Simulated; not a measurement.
Consider interstitial Li in KF (Fm-3m), charge state +1. Calculation: PBE, PAW (plane waves to 420 eV).

Input file (the listed images of the starting path are left out):

Input for a build of the program from before 0.2:
```yaml
crystal:
  lattice:
    - [10.84119788, 0.0, 0.0]
    - [0.0, 10.84119788, 0.0]
    - [0.0, 0.0, 10.84119788]
  atoms:
    - { symbol: K, position: [0.00015695, 0.00004144, 0.00096321] }
    - { symbol: K, position: [-0.00372846, -0.00391252, 0.50164671] }
    - { symbol: K, position: [-0.00373005, 0.50071712, -0.00283776] }
    - { symbol: K, position: [0.00053353, 0.49837724, 0.49945743] }
    - { symbol: K, position: [0.50078791, -0.00389332, -0.00284385] }
    - { symbol: K, position: [0.4985565, 0.00035428, 0.49944188] }
    - { symbol: K, position: [0.49850897, 0.49841044, 0.00157386] }
    - { symbol: K, position: [0.51931863, 0.51910522, 0.52034158] }
    - { symbol: F, position: [0.25121519, 0.00286637, 0.00387326] }
    - { symbol: F, position: [0.24859165, -0.00602511, 0.50213641] }
    - { symbol: F, position: [0.24855034, 0.501095, -0.00482597] }
    - { symbol: F, position: [0.27334326, 0.4765481, 0.47776436] }
    - { symbol: F, position: [0.74963029, 0.00009081, 0.00108617] }
    - { symbol: F, position: [0.74686288, 0.00291745, 0.49945166] }
    - { symbol: F, position: [0.74687281, 0.49852078, 0.00403727] }
    - { symbol: F, position: [0.75572739, 0.50116143, 0.50227638] }
    - { symbol: K, position: [0.0004363, 0.2511678, 0.2522662] }
    - { symbol: K, position: [-0.00375595, 0.24892583, 0.75454107] }
    - { symbol: K, position: [-0.00378337, 0.75347901, 0.24982526] }
    - { symbol: K, position: [0.00017403, 0.74957398, 0.75049285] }
    - { symbol: K, position: [0.5191589, 0.23041285, 0.23174044] }
    - { symbol: K, position: [0.49855612, 0.25123021, 0.75036706] }
    - { symbol: K, position: [0.4984659, 0.749118, 0.25225195] }
    - { symbol: K, position: [0.50080672, 0.75352016, 0.75454436] }
    - { symbol: F, position: [0.27340569, 0.27304669, 0.27440495] }
    - { symbol: F, position: [0.2485985, 0.24839381, 0.75660716] }
    - { symbol: F, position: [0.24849542, 0.75545495, 0.24939216] }
    - { symbol: F, position: [0.25121424, 0.7466576, 0.74769184] }
    - { symbol: F, position: [0.75562696, 0.24845318, 0.24956206] }
    - { symbol: F, position: [0.74682479, 0.25113325, 0.74781882] }
    - { symbol: F, position: [0.74678239, 0.74667177, 0.25209465] }
    - { symbol: F, position: [0.74964306, 0.74954407, 0.75052228] }
    - { symbol: K, position: [0.25128857, 0.0002812, 0.25217767] }
    - { symbol: K, position: [0.24901994, -0.00394986, 0.75445905] }
    - { symbol: K, position: [0.23062827, 0.51893043, 0.23171911] }
    - { symbol: K, position: [0.25135886, 0.49837036, 0.75027021] }
    - { symbol: K, position: [0.75359876, -0.00393046, 0.24989124] }
    - { symbol: K, position: [0.74969248, 0.00004846, 0.75056421] }
    - { symbol: K, position: [0.74935937, 0.49840601, 0.25229504] }
    - { symbol: K, position: [0.75368211, 0.50071898, 0.75462766] }
    - { symbol: F, position: [0.00297476, 0.00289044, 0.2520353] }
    - { symbol: F, position: [0.00017783, 0.00007199, 0.75047027] }
    - { symbol: F, position: [-0.005824, 0.50114464, 0.24949888] }
    - { symbol: F, position: [0.00307405, 0.49848128, 0.74772261] }
    - { symbol: F, position: [0.50125137, -0.00603181, 0.24947836] }
    - { symbol: F, position: [0.49863073, 0.00293503, 0.7477367] }
    - { symbol: F, position: [0.47657741, 0.47663264, 0.27430075] }
    - { symbol: F, position: [0.50133376, 0.50117838, 0.75677795] }
    - { symbol: K, position: [0.2513545, 0.25117768, 0.00141956] }
    - { symbol: K, position: [0.23076481, 0.23046683, 0.52015956] }
    - { symbol: K, position: [0.24899619, 0.75339628, -0.00290043] }
    - { symbol: K, position: [0.25137184, 0.74912522, 0.49936278] }
    - { symbol: K, position: [0.75357744, 0.24892938, -0.00277356] }
    - { symbol: K, position: [0.74939294, 0.25119187, 0.49951143] }
    - { symbol: K, position: [0.74963999, 0.74958556, 0.0010401] }
    - { symbol: K, position: [0.75365429, 0.75349136, 0.50167288] }
    - { symbol: F, position: [0.00303863, 0.25110496, 0.0039987] }
    - { symbol: F, position: [-0.00573243, 0.24842399, 0.50220495] }
    - { symbol: F, position: [0.00015401, 0.74953894, 0.00099132] }
    - { symbol: F, position: [0.00305541, 0.74665773, 0.49941718] }
    - { symbol: F, position: [0.50127988, 0.24843905, -0.0047594] }
    - { symbol: F, position: [0.47683469, 0.27313058, 0.47773119] }
    - { symbol: F, position: [0.49857607, 0.74671528, 0.00396256] }
    - { symbol: F, position: [0.50135543, 0.75555399, 0.50223355] }
    - { symbol: Li, position: [0.37511302, 0.3748827, 0.37605038] }
  symmetry: { detect: false }
basis:
  ecutwfc: 420
  ecutrho_ratio: 4
  xc_grid: 2
kpoints:
  mp_grid: { grid: [1, 1, 1] }
hamiltonian:
  xc: pbe
  dispersion: none
  pseudopotentials: { kind: paw }
total_charge: 1
scf:
  occupations: { method: fermi_dirac, width: 0.01 }
  n_bands: 277
  lower_state_search: "off"
neb:
  images: 5
  f_tol: 0.05
  max_iterations: 50
  parallel_images: "off"
  order_check: false
  initial_path:
    images:
      # ...
  final_atoms:
    - { symbol: K, position: [0.00021484, -0.00001645, 0.00111428] }
    - { symbol: K, position: [-0.00373912, -0.00390186, 0.50043078] }
    - { symbol: K, position: [-0.00371992, 0.50061451, 0.00492134] }
    - { symbol: K, position: [0.00052768, 0.4983831, 0.50263561] }
    - { symbol: K, position: [0.50089052, -0.00390345, 0.00491525] }
    - { symbol: K, position: [0.49855064, 0.00036013, 0.50262006] }
    - { symbol: K, position: [0.49858384, 0.49833557, 0.00050363] }
    - { symbol: K, position: [0.51927862, 0.51914523, 0.48173591] }
    - { symbol: F, position: [0.25127836, 0.00286523, -0.00192121] }
    - { symbol: F, position: [0.24859739, -0.00590583, 0.49987254] }
    - { symbol: F, position: [0.24861245, 0.50110648, 0.00683689] }
    - { symbol: F, position: [0.27330398, 0.47666129, 0.5243463] }
    - { symbol: F, position: [0.74971234, -0.00001939, 0.00108617] }
    - { symbol: F, position: [0.74683113, 0.00288201, 0.50266031] }
    - { symbol: F, position: [0.74688868, 0.49840267, -0.00188507] }
    - { symbol: F, position: [0.75572739, 0.50118203, 0.49984394] }
    - { symbol: K, position: [-0.00377646, 0.24884654, 0.24761844] }
    - { symbol: K, position: [0.0004546, 0.25111517, 0.74989982] }
    - { symbol: K, position: [0.00022186, 0.74951908, 0.25151328] }
    - { symbol: K, position: [-0.00375706, 0.75342536, 0.75218625] }
    - { symbol: K, position: [0.49854376, 0.25118546, 0.25180728] }
    - { symbol: K, position: [0.51910383, 0.23045487, 0.77035838] }
    - { symbol: K, position: [0.50089238, 0.75350871, 0.24744983] }
    - { symbol: K, position: [0.49857941, 0.74918597, 0.74978245] }
    - { symbol: F, position: [0.24856721, 0.2484251, 0.24547033] }
    - { symbol: F, position: [0.27322009, 0.27323229, 0.72767254] }
    - { symbol: F, position: [0.25130665, 0.74665139, 0.25425867] }
    - { symbol: F, position: [0.24862658, 0.75545356, 0.75251543] }
    - { symbol: F, position: [0.746831, 0.25104084, 0.25438565] }
    - { symbol: F, position: [0.75562835, 0.24832202, 0.75268533] }
    - { symbol: F, position: [0.74971747, 0.74946966, 0.25155521] }
    - { symbol: F, position: [0.74684517, 0.74660899, 0.74998284] }
    - { symbol: K, position: [0.24909923, -0.00392935, 0.24753642] }
    - { symbol: K, position: [0.2513412, 0.0002629, 0.74981129] }
    - { symbol: K, position: [0.25140361, 0.49838272, 0.25171043] }
    - { symbol: K, position: [0.23058625, 0.5189855, 0.77033705] }
    - { symbol: K, position: [0.74974738, 0.00000063, 0.25158464] }
    - { symbol: K, position: [0.75365241, -0.00395677, 0.75225223] }
    - { symbol: K, position: [0.75369356, 0.50063332, 0.24753313] }
    - { symbol: K, position: [0.7492914, 0.4982925, 0.74982554] }
    - { symbol: F, position: [0.00024539, 0.00000443, 0.25160722] }
    - { symbol: F, position: [0.00306384, 0.00280136, 0.75004219] }
    - { symbol: F, position: [0.00310843, 0.49845733, 0.25434079] }
    - { symbol: F, position: [-0.00585841, 0.50107797, 0.75259913] }
    - { symbol: F, position: [0.49865468, 0.00290065, 0.25435488] }
    - { symbol: F, position: [0.50131804, -0.0059974, 0.75257861] }
    - { symbol: F, position: [0.50135178, 0.50116036, 0.24529954] }
    - { symbol: F, position: [0.47680604, 0.47640401, 0.72777674] }
    - { symbol: K, position: [0.25135108, 0.2511811, 0.00065793] }
    - { symbol: K, position: [0.23064023, 0.23059141, 0.48191793] }
    - { symbol: K, position: [0.24910278, 0.75340404, 0.00485105] }
    - { symbol: K, position: [0.25136527, 0.74921954, 0.50256606] }
    - { symbol: K, position: [0.75356968, 0.24882279, 0.00497792] }
    - { symbol: K, position: [0.74929862, 0.25119844, 0.50271471] }
    - { symbol: K, position: [0.74975896, 0.74946659, 0.00103739] }
    - { symbol: K, position: [0.75366476, 0.75348089, 0.50040461] }
    - { symbol: F, position: [0.00303977, 0.25104179, -0.00179577] }
    - { symbol: F, position: [-0.00585171, 0.24841825, 0.49994108] }
    - { symbol: F, position: [0.00026421, 0.74945689, 0.00099132] }
    - { symbol: F, position: [0.00309085, 0.74668948, 0.50262583] }
    - { symbol: F, position: [0.5012684, 0.24837694, 0.00690346] }
    - { symbol: F, position: [0.4767215, 0.27316986, 0.52431313] }
    - { symbol: F, position: [0.49869418, 0.74669941, -0.00195978] }
    - { symbol: F, position: [0.50133483, 0.75555399, 0.49980111] }
    - { symbol: Li, position: [0.3750561, 0.37493962, 0.62602711] }
output:
  forces: true
```

Output (shortened: later set-up and iteration lines, positions, band rows, forces cut):

```
WARN dft: RAYON_NUM_THREADS=4 ignored (pool sized by the plan → 4); use --threads N
Pseudopotentials: kind: paw
Pseudopotential: K, paw, valence charge 9
Pseudopotential: F, paw, valence charge 7
Pseudopotential: Li, paw, valence charge 3
Functional definition: PBE
NEB image 0
Crystal: 65 atoms, lattice volume = 1274.183 Å³
Basis set: ecut = 420 eV, 24885 PW (Γ), exchange–correlation on 150×150×150 points (8 copies of the dense FFT grid, shifted against one another)
Bands: 277, of which v1, the nominal top of the filled ones, is band 257 counted from 1 (256 counted from 0)
Symmetry: 1 space group operations
k-points: 1
Initial density: superposition of atomic densities (neutral atoms scaled as one to the charged cell's electrons …
Initial wavefunctions: pseudopotential atomic-orbital guess
Eigensolver: davidson (1 slots, one band per worker (no LLC map))
Functional: x = pbe(κ = 0.804, μ = 0.2195149727645171), c = pbe(β = 0.06672455060314922)
SCF iter   1: F=—  HF=-75372.077946 eV  |F-HF|=—  |Δ(HF+E_count)|=         —  Δρ=4.95e-3  dr2=2.24e-1  ethr=1.77e-3  ⟨swp⟩=6.0  Hψ=1241  notcnv=0
all-band conjugate gradients solve this SCF's bands
preconditioner: auto → Resta (q_TF=auto, 2.345 Å⁻¹)
SCF iter   2: F=—  HF=-75372.018511 eV  |F-HF|=—  |Δ(HF+E_count)|=   5.94e-2  Δρ=1.44e-3  dr2=2.14e-2  ethr=4.36e-5  ⟨swp⟩=2.0  Hψ=570  notcnv=0  defer=13
SCF iter   3: F=—  HF=-75372.015217 eV  |F-HF|=—  |Δ(HF+E_count)|=   3.29e-3  Δρ=4.92e-4  dr2=4.98e-3  ethr=4.16e-6  ⟨swp⟩=3.0  Hψ=526  notcnv=0  defer=13
SCF iter   4: F=—  HF=-75372.015777 eV  |F-HF|=—  |Δ(HF+E_count)|=   5.60e-4  Δρ=1.82e-4  dr2=7.09e-4  ethr=9.69e-7  ⟨swp⟩=2.0  Hψ=518  notcnv=0  defer=13
SCF iter   5: F=—  HF=-75372.016127 eV  |F-HF|=—  |Δ(HF+E_count)|=   3.50e-4  Δρ=5.59e-5  dr2=3.87e-5  ethr=1.38e-7  ⟨swp⟩=2.0  Hψ=526  notcnv=0  defer=13
SCF iter   6: F=—  HF=-75372.012661 eV  |F-HF|=—  |Δ(HF+E_count)|=   3.47e-3  Δρ=3.97e-5  dr2=1.30e-5  ethr=7.54e-9  ⟨swp⟩=2.0  Hψ=527  notcnv=0  defer=13
SCF iter   7: F=—  HF=-75372.012669 eV  |F-HF|=—  |Δ(HF+E_count)|=   7.91e-6  Δρ=1.47e-5  dr2=1.47e-6  ethr=2.53e-9  ⟨swp⟩=2.0  Hψ=488  notcnv=0  defer=13
SCF iter   8: F=—  HF=-75372.012670 eV  |F-HF|=—  |Δ(HF+E_count)|=   1.81e-6  Δρ=5.97e-6  dr2=3.26e-7  ethr=2.86e-10  ⟨swp⟩=2.0  Hψ=488  notcnv=0  defer=13
SCF iter   9: F=-75372.012671 eV  HF=-75372.012671 eV  |F-HF|=6.26e-10  |Δ(HF+E_count)|=   3.10e-7  Δρ=8.21e-7  dr2=1.31e-8  ethr=1.95e-11  ⟨swp⟩=4.0  Hψ=855  notcnv=0
SCF 1 converged in 9 iterations: F = -75372.012671 eV  dr2 = 1.31e-8
NSCF: frozen V_eff on 1 k-points
SCF 2 converged in 9 iterations: F = -75372.012669 eV  dr2 = 1.86e-8
NSCF: frozen V_eff on 1 k-points
SCF 3 converged in 9 iterations: F = -75371.849227 eV  dr2 = 1.98e-8
SCF 4 converged in 9 iterations: F = -75371.374075 eV  dr2 = 1.28e-8
SCF 5 converged in 9 iterations: F = -75371.112555 eV  dr2 = 1.66e-8
SCF 6 converged in 9 iterations: F = -75371.375049 eV  dr2 = 1.33e-8
SCF 7 converged in 9 iterations: F = -75371.842326 eV  dr2 = 2.32e-8
density extrapolation: transplant  |δρ|_rms = 5.334e-2 e/Å³  SAD shift = 1.173e-1 e/Å³
SCF 8 converged in 9 iterations: F = -75371.858830 eV  dr2 = 1.57e-8
density extrapolation: transplant  |δρ|_rms = 5.335e-2 e/Å³  SAD shift = 1.244e-1 e/Å³
SCF 9 converged in 8 iterations: F = -75371.381478 eV  dr2 = 8.28e-8
density extrapolation: transplant  |δρ|_rms = 5.335e-2 e/Å³  SAD shift = 1.263e-1 e/Å³
SCF 10 converged in 10 iterations: F = -75371.106515 eV  dr2 = 2.98e-8
density extrapolation: transplant  |δρ|_rms = 5.335e-2 e/Å³  SAD shift = 1.231e-1 e/Å³
SCF 11 converged in 11 iterations: F = -75371.383048 eV  dr2 = 1.84e-9
density extrapolation: transplant  |δρ|_rms = 5.334e-2 e/Å³  SAD shift = 1.182e-1 e/Å³
SCF 12 converged in 9 iterations: F = -75371.856158 eV  dr2 = 1.74e-8
density extrapolation: transplant  |δρ|_rms = 5.334e-2 e/Å³  SAD shift = 5.940e-2 e/Å³
SCF 13 converged in 8 iterations: F = -75371.866243 eV  dr2 = 8.34e-8
density extrapolation: transplant  |δρ|_rms = 5.335e-2 e/Å³  SAD shift = 5.906e-2 e/Å³
SCF 14 converged in 8 iterations: F = -75371.395224 eV  dr2 = 7.10e-8
density extrapolation: transplant  |δρ|_rms = 5.335e-2 e/Å³  SAD shift = 6.010e-2 e/Å³
SCF 15 converged in 8 iterations: F = -75371.139038 eV  dr2 = 6.76e-8
density extrapolation: transplant  |δρ|_rms = 5.335e-2 e/Å³  SAD shift = 5.888e-2 e/Å³
SCF 16 converged in 8 iterations: F = -75371.393407 eV  dr2 = 6.71e-8
density extrapolation: transplant  |δρ|_rms = 5.334e-2 e/Å³  SAD shift = 5.970e-2 e/Å³
SCF 17 converged in 8 iterations: F = -75371.864764 eV  dr2 = 7.78e-8
density extrapolation: transplant  |δρ|_rms = 5.334e-2 e/Å³  SAD shift = 5.206e-3 e/Å³
SCF 18 converged in 6 iterations: F = -75371.868264 eV  dr2 = 9.29e-8
density extrapolation: transplant  |δρ|_rms = 5.335e-2 e/Å³  SAD shift = 5.289e-3 e/Å³
SCF 19 converged in 6 iterations: F = -75371.396817 eV  dr2 = 9.33e-8
density extrapolation: transplant  |δρ|_rms = 5.335e-2 e/Å³  SAD shift = 5.734e-3 e/Å³
SCF 20 converged in 7 iterations: F = -75371.140265 eV  dr2 = 3.69e-8
density extrapolation: transplant  |δρ|_rms = 5.335e-2 e/Å³  SAD shift = 5.509e-3 e/Å³
SCF 21 converged in 6 iterations: F = -75371.395778 eV  dr2 = 8.91e-8
density extrapolation: transplant  |δρ|_rms = 5.334e-2 e/Å³  SAD shift = 5.517e-3 e/Å³
SCF 22 converged in 6 iterations: F = -75371.867591 eV  dr2 = 8.59e-8
NSCF: frozen V_eff on 1 k-points
NSCF: frozen V_eff on 1 k-points
NSCF: frozen V_eff on 1 k-points
NSCF: frozen V_eff on 1 k-points
NSCF: frozen V_eff on 1 k-points
SCF converged after 7 iterations
Free energy (F): -75371.140265 eV
Harris-Foulkes:  -75371.140265 eV  (|F-HF|=4.41e-9)
Internal energy: -75371.140265 eV  (E = F + TS)
E sigma→0 (E₀):  -75371.140265 eV
Fermi energy:    4.239296 eV
--- Per-component energies (eV) ---
  E_band       = -4237.848857
  E_kinetic    = 14796.590309
  E_local      = -36372.043830  (includes V_loc(G=0)·N_el)
  E_nonlocal   = 2714.849206
  E_hartree    = 13136.838867
  E_xc         = -6927.359236
  E_vxc        = -8610.730805  (∫ρ·V_xc dr)
  E_paw        = -31448.770924  (= ΣΔE_a)
  E_vpaw       = -3040.258263  (= ΣTr[D̂ρ^β])
  E_aug_tail   = 0.065811  (compensation charges beyond the density's cutoff)
  E_ewald      = -31271.310469
  E_smearing   = -0.000000  (= −TS)
  E_closure    = 0.000000  (closes the sum)
  E_deformation_potential = 12.400390  (in the stress; not in F)
  Σ components = -75371.140265   (vs F -75371.140265, Δ=0.00e0)
  [band-id]    e_kinetic+e_local+e_nonlocal+2·e_hartree+e_vxc+e_vpaw+e_augmentation_tail = -4237.849838   (vs E_band -4237.848857, Δ=-9.81e-4)
--- Band table (eV) ---
  band table: 277 of 277 bands, residual norms ≤ 1.0e-3 eV
--- NEB band (7 images, 4 band iterations, 181 SCF iterations) ---
  forward barrier  = 0.872406 eV
  backward barrier = 0.872404 eV
  lagrangian_above_aufbau_ev (what the smearing adds, to first order; not taken off the barriers): saddle image -0.000000 eV, end points -0.000000 and -0.000000 eV
  climbing image's point = of an order that was not read
  energies are F+E_penalty+E_count in eV, relative to image 0
  climbing-image geometry (image 3):
  cell:  # Å, volume = 1274.1830 Å³
    - [10.84119788, 0.0, 0.0]
    - [0.0, 10.84119788, 0.0]
    - [0.0, 0.0, 10.84119788]
```
